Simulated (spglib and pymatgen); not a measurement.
A powder of ZnSnAs2 is tetragonal.

Simulated powder pattern, Cu Kα1, λ = 1.54056 Å (kinematic, ideal powder, no thermal factors, no anomalous dispersion; the 18 strongest lines at most, above 1 %, up to 2θ = 90°):

| 2θ (°) | I/Imax (%) |
|---|---|
| 21.32 | 3.1 |
| 26.28 | 100 |
| 34.09 | 4.3 |
| 37.63 | 2.9 |
| 43.43 | 25 |
| 43.66 | 48 |
| 51.47 | 31 |
| 51.87 | 14 |
| 63.10 | 8.2 |
| 63.80 | 3.3 |
| 65.67 | 1.7 |
| 69.57 | 6.0 |
| 69.90 | 11 |
| 79.87 | 16 |
| 80.35 | 6.7 |
| 85.68 | 6.9 |
| 86.00 | 3.1 |
| 86.63 | 2.7 |

Question: What lattice and cell parameters give these lines?

Answer: Centring P, a = 4.164 Å, b = 4.164 Å, c = 5.830 Å, α = 90.00°, β = 90.00°, γ = 90.00°. Lines: 21.32° (100), 26.28° (101), 34.09° (111), 37.63° (102), 43.43° (200), 43.66° (112), 51.47° (211), 51.87° (103), 63.10° (220), 63.80° (004), 65.67° (203), 69.57° (301), 69.90° (213), 79.87° (312), 80.35° (204), 85.68° (321), 86.00° (303), 86.63° (105). The structure behind the pattern has space group P-4m2 (No. 115); the lines alone need not fix it.

Coordinates from mp-1215434 of the Materials Project (computed, not measured). By spglib and pymatgen, symprec 0.01 Å.
